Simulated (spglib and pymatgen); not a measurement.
# ScIr₂ in Fd-3m

Space group Fd-3m, origin choice 1 (No. 227); a = b = c = 7.373 Å, α = β = γ = 90.00°

```json
[
 {"atom": "Sc", "site": "8b", "symmetry": "-43m", "x": "0.5000", "y": "0.5000", "z": "0.5000"},
 {"atom": "Ir", "site": "16c", "symmetry": ".-3m", "x": "0.1250", "y": "0.1250", "z": "0.1250"}
]
```

Problem. Generate every atomic position in the conventional cell.

Solution. 24 atoms, in fractional coordinates:

```json
[
 {"atom": "Sc", "x": "0.0000", "y": "0.0000", "z": "0.5000"},
 {"atom": "Sc", "x": "0.0000", "y": "0.5000", "z": "0.0000"},
 {"atom": "Sc", "x": "0.2500", "y": "0.2500", "z": "0.7500"},
 {"atom": "Sc", "x": "0.2500", "y": "0.7500", "z": "0.2500"},
 {"atom": "Sc", "x": "0.5000", "y": "0.0000", "z": "0.0000"},
 {"atom": "Sc", "x": "0.5000", "y": "0.5000", "z": "0.5000"},
 {"atom": "Sc", "x": "0.7500", "y": "0.2500", "z": "0.2500"},
 {"atom": "Sc", "x": "0.7500", "y": "0.7500", "z": "0.7500"},
 {"atom": "Ir", "x": "0.1250", "y": "0.1250", "z": "0.1250"},
 {"atom": "Ir", "x": "0.1250", "y": "0.3750", "z": "0.3750"},
 {"atom": "Ir", "x": "0.1250", "y": "0.6250", "z": "0.6250"},
 {"atom": "Ir", "x": "0.1250", "y": "0.8750", "z": "0.8750"},
 {"atom": "Ir", "x": "0.3750", "y": "0.1250", "z": "0.3750"},
 {"atom": "Ir", "x": "0.3750", "y": "0.3750", "z": "0.1250"},
 {"atom": "Ir", "x": "0.3750", "y": "0.6250", "z": "0.8750"},
 {"atom": "Ir", "x": "0.3750", "y": "0.8750", "z": "0.6250"},
 {"atom": "Ir", "x": "0.6250", "y": "0.1250", "z": "0.6250"},
 {"atom": "Ir", "x": "0.6250", "y": "0.3750", "z": "0.8750"},
 {"atom": "Ir", "x": "0.6250", "y": "0.6250", "z": "0.1250"},
 {"atom": "Ir", "x": "0.6250", "y": "0.8750", "z": "0.3750"},
 {"atom": "Ir", "x": "0.8750", "y": "0.1250", "z": "0.8750"},
 {"atom": "Ir", "x": "0.8750", "y": "0.3750", "z": "0.6250"},
 {"atom": "Ir", "x": "0.8750", "y": "0.6250", "z": "0.3750"},
 {"atom": "Ir", "x": "0.8750", "y": "0.8750", "z": "0.1250"}
]
```

The structure is the DFT-relaxed one (GGA, GGA+U or r2SCAN) of Materials Project entry mp-2263. By spglib and pymatgen, symprec 0.01 Å.
